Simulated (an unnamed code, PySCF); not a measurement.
A series of C-C bond dissociation energy values:

A. COC(C)=O → [CH3] (CH3) + CO[C]=O
B. CCC=O -> [CH2]C + [CH]=O
C. CC(F)F -> [CH3] (CH3) + F[CH]F
D. CC(N)=O → N[C]=O + [CH3] (CH3)

Quantity: bond dissociation energy (enthalpy at 298 K, with B3LYP-D3(BJ) rigid-rotor harmonic-oscillator terms from PySCF), kcal/mol. Structures are relaxed separately at B3LYP-D3(BJ)/def2-TZVP in the unnamed code, one conformer each, not searched for the lowest. Valence correlation only, unless marked. Open shells are spin-unrestricted. Spin-orbit coupling is left out. Non-relativistic. Basis-set limits of correlation are two-point, X^-3; Hartree-Fock from the larger set. [CCSD(T)-MP2]/basis is that difference in the basis named.

|  | HF/6-31G (unnamed code) | BLYP-D3(BJ)/def2-TZVPD (unnamed code + dftd3) | BLYP-D4/def2-TZVPD (unnamed code + dftd4) | RI-MP2/CBS(cc-pVTZ,cc-pVQZ)+[CCSD(T)-MP2]/cc-pVTZ (unnamed code) |
|---|---|---|---|---|
| A | 72.2 | 86.6 | 87.0 | 95.2 |
| B | 62.5 | 76.4 | 76.6 | 84.3 |
| C | 71.9 | 89.4 | 89.6 | 98.0 |
| D | 64.0 | 80.2 | 80.4 | 88.3 |
